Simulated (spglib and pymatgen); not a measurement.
**Eu(Al$_{2}$Cu)$_{4}$: a form to analyse**

A powder of Eu(Al$_{2}$Cu)$_{4}$ is tetragonal.

Simulated powder pattern, Mo Kα, λ = 0.71073 Å (kinematic, ideal powder, no thermal factors, no anomalous dispersion; the 18 strongest lines at most, above 1 %, up to 2θ = 45°):

```
2θ (°)  I/Imax (%)
------  ----------
6.56            29
9.23            30
13.10           46
13.13           47
14.69           20
16.07           36
18.51          100
18.59           63
18.62           64
20.74           22
21.78           14
26.37           41
26.45           14
29.48           17
29.63           16
32.48           25
32.52           16
37.69           19
```

**Question.** Assign Miller indices and find the cell.

**Answer.** Centring I, a = b = 8.789 Å, c = 5.112 Å, α = β = γ = 90.00°. Lines: 6.56° (110), 9.23° (101), 13.10° (211), 13.13° (220), 14.69° (310), 16.07° (301), 18.51° (202), 18.59° (321), 18.62° (400), 20.74° (222), 21.78° (312), 26.37° (422), 26.45° (440), 29.48° (323), 29.63° (620), 32.48° (602), 32.52° (631), 37.69° (642). The structure behind the pattern has space group I4/mmm (No. 139); the lines alone need not fix it.

Structure: Materials Project mp-1104923, relaxed with DFT. By spglib and pymatgen, symprec 0.01 Å.
